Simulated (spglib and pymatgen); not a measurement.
```cif
data_Ca2F6Tl2
_chemical_formula_sum 'Ca2 Tl2 F6'
_space_group_name_H-M_alt 'Cm'
_space_group_IT_number 8
_space_group_name_Hall 'C -2y'
_cell_length_a 6.38139
_cell_length_b 6.37726
_cell_length_c 4.50862
_cell_angle_alpha 90.000
_cell_angle_beta 90.103
_cell_angle_gamma 90.000
loop_
_atom_site_label
_atom_site_type_symbol
_atom_site_symmetry_multiplicity
_atom_site_Wyckoff_symbol
_atom_site_fract_x
_atom_site_fract_y
_atom_site_fract_z
_atom_site_occupancy
Ca1 Ca 2 a 0.00094 0.50000 0.48738 1
Tl1 Tl 2 a 0.00823 0.00000 0.99386 1
F1 F 4 b 0.24946 0.24904 0.48310 1
F2 F 2 a 0.48850 0.00000 0.98695 1
```

**Question.** With the formal charges Ca +2, Tl +1, F -1, give the electrostatic site potentials and the Ewald energy per formula unit.

**Answer.** Ewald energy -39.52 eV per CaTlF3 (-3813 kJ/mol). Potentials: Ca (2a) -19.75 V, Tl (2a) -8.61 V, F (4b) 10.30 V, F (2a) 10.31 V (zero of potential: the cell average). This is the point-charge term alone, without repulsion, polarisation or covalency.

Coordinates from mp-1097061 of the Materials Project (computed, not measured). By spglib and pymatgen, symprec 0.01 Å.
